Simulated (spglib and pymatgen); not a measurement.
Hf6Be15Ni8: cubic, a = 10.9184 Å, b = 10.9184 Å, c = 10.9184 Å, α = 90.00°, β = 90.00°, γ = 90.00°.

### Question
Compute d for (302) and (1 0 -1) and their interplanar angle.

### Answer
d(302) = 3.028 Å, d(1 0 -1) = 7.720 Å, angle between normals 78.7°; both lie in the zone [010].

### Question
Give the spacings of the planes (231) and (-1 1 3) and the angle between them.

### Answer
d(231) = 2.918 Å, d(-1 1 3) = 3.292 Å, angle between normals 71.2°; both lie in the zone [8 -7 5].

### Question
Compute d for (-1 0 1) and (2 3 -2) and their interplanar angle.

### Answer
d(-1 0 1) = 7.720 Å, d(2 3 -2) = 2.648 Å, angle between normals 133.3°; both lie in the zone [-1 0 -1].

The structure is the DFT-relaxed one (GGA, GGA+U or r2SCAN) of Materials Project entry mp-1212450. (spglib and pymatgen; tolerance 0.01 Å.)
